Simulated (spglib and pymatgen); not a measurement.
# Li₈CeO₆ in R-3

Space group R-3, hexagonal axes (No. 148); a = 5.5673 Å, b = 5.5673 Å, c = 16.0345 Å, α = 90.00°, β = 90.00°, γ = 120.00°

```csv
atom,site,symmetry,x,y,z
Li,6c,3.,0.0000,0.0000,0.3549
Li,18f,1,0.3720,0.0205,0.1242
Ce,3a,-3.,0.0000,0.0000,0.0000
O,18f,1,0.3542,0.0056,0.2475
```

Q: Generate every atomic position in the conventional cell.

A: 45 atoms, in fractional coordinates:

```json
[
 {"atom": "Li", "x": "0.0000", "y": "0.0000", "z": "0.3549"},
 {"atom": "Li", "x": "0.0000", "y": "0.0000", "z": "0.6451"},
 {"atom": "Li", "x": "0.3333", "y": "0.6667", "z": "0.0216"},
 {"atom": "Li", "x": "0.3333", "y": "0.6667", "z": "0.3118"},
 {"atom": "Li", "x": "0.6667", "y": "0.3333", "z": "0.6882"},
 {"atom": "Li", "x": "0.6667", "y": "0.3333", "z": "0.9784"},
 {"atom": "Li", "x": "0.0182", "y": "0.7053", "z": "0.2091"},
 {"atom": "Li", "x": "0.0205", "y": "0.6485", "z": "0.8758"},
 {"atom": "Li", "x": "0.0387", "y": "0.3538", "z": "0.4575"},
 {"atom": "Li", "x": "0.2947", "y": "0.3128", "z": "0.2091"},
 {"atom": "Li", "x": "0.3128", "y": "0.0182", "z": "0.7909"},
 {"atom": "Li", "x": "0.3152", "y": "0.9613", "z": "0.4575"},
 {"atom": "Li", "x": "0.3515", "y": "0.3720", "z": "0.8758"},
 {"atom": "Li", "x": "0.3538", "y": "0.3152", "z": "0.5425"},
 {"atom": "Li", "x": "0.3720", "y": "0.0205", "z": "0.1242"},
 {"atom": "Li", "x": "0.6280", "y": "0.9795", "z": "0.8758"},
 {"atom": "Li", "x": "0.6462", "y": "0.6848", "z": "0.4575"},
 {"atom": "Li", "x": "0.6485", "y": "0.6280", "z": "0.1242"},
 {"atom": "Li", "x": "0.6848", "y": "0.0387", "z": "0.5425"},
 {"atom": "Li", "x": "0.6872", "y": "0.9818", "z": "0.2091"},
 {"atom": "Li", "x": "0.7053", "y": "0.6872", "z": "0.7909"},
 {"atom": "Li", "x": "0.9613", "y": "0.6462", "z": "0.5425"},
 {"atom": "Li", "x": "0.9795", "y": "0.3515", "z": "0.1242"},
 {"atom": "Li", "x": "0.9818", "y": "0.2947", "z": "0.7909"},
 {"atom": "Ce", "x": "0.0000", "y": "0.0000", "z": "0.0000"},
 {"atom": "Ce", "x": "0.3333", "y": "0.6667", "z": "0.6667"},
 {"atom": "Ce", "x": "0.6667", "y": "0.3333", "z": "0.3333"},
 {"atom": "O", "x": "0.0056", "y": "0.6514", "z": "0.7525"},
 {"atom": "O", "x": "0.0153", "y": "0.6875", "z": "0.0858"},
 {"atom": "O", "x": "0.0209", "y": "0.3389", "z": "0.5808"},
 {"atom": "O", "x": "0.3125", "y": "0.3277", "z": "0.0858"},
 {"atom": "O", "x": "0.3181", "y": "0.9791", "z": "0.5808"},
 {"atom": "O", "x": "0.3277", "y": "0.0153", "z": "0.9142"},
 {"atom": "O", "x": "0.3389", "y": "0.3181", "z": "0.4192"},
 {"atom": "O", "x": "0.3486", "y": "0.3542", "z": "0.7525"},
 {"atom": "O", "x": "0.3542", "y": "0.0056", "z": "0.2475"},
 {"atom": "O", "x": "0.6458", "y": "0.9944", "z": "0.7525"},
 {"atom": "O", "x": "0.6514", "y": "0.6458", "z": "0.2475"},
 {"atom": "O", "x": "0.6611", "y": "0.6819", "z": "0.5808"},
 {"atom": "O", "x": "0.6723", "y": "0.9847", "z": "0.0858"},
 {"atom": "O", "x": "0.6819", "y": "0.0209", "z": "0.4192"},
 {"atom": "O", "x": "0.6875", "y": "0.6723", "z": "0.9142"},
 {"atom": "O", "x": "0.9791", "y": "0.6611", "z": "0.4192"},
 {"atom": "O", "x": "0.9847", "y": "0.3125", "z": "0.9142"},
 {"atom": "O", "x": "0.9944", "y": "0.3486", "z": "0.2475"}
]
```

The structure is the DFT-relaxed one (GGA, GGA+U or r2SCAN) of Materials Project entry mp-8611. (spglib and pymatgen; tolerance 0.01 Å.)
